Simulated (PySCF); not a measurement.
Gas-phase reaction: 4 GeH3 + GeHCl3 = 5 GeH2 + 3 HCl

Energies from PySCF, thermal terms from the rigid-rotor harmonic-oscillator model, ideal gas at 1 bar. † marks an energy on the PBE0/def2-TZVP geometry and frequencies; other levels use their own. 6-31G* has spherical d functions here. Open shells (unrestricted): GeH3 (multiplicity 2); the rest are closed-shell singlets. B3LYP is the form with VWN-RPA correlation. Ge: all electrons, no relativistic terms. GeH3, GeH2: computed as isolated molecules; such fragments, hydroxides, amides, oligomers or adducts are transient or little studied in the gas. The harmonic model lacks anharmonicity and excited electronic states, which grow with temperature; levels with a mode under 35 cm⁻¹ are left out.

ΔH° and ΔS° at 298 K: B3LYP/6-31G* 425 kJ, 413 J/K; BLYP/def2-TZVP† 357 kJ, 414 J/K; HF/6-31G* 560 kJ, 418 J/K.

Question: With the heat capacities included, give log10 K (1 bar) at 600, 800, 1000, 1600, 1800 K from B3LYP/6-31G*, BLYP/def2-TZVP†, HF/6-31G*.

Answer: 
```
T (K)  B3LYP/6-31G*  BLYP/def2-TZVP†  HF/6-31G*
-----  ------------  ---------------  ---------
600           -15.4             -9.4      -26.9
800            -6.2             -1.7      -14.7
1000           -0.8              2.8       -7.5
1600            7.1              9.4        3.1
1800            8.5             10.6        5.1
```
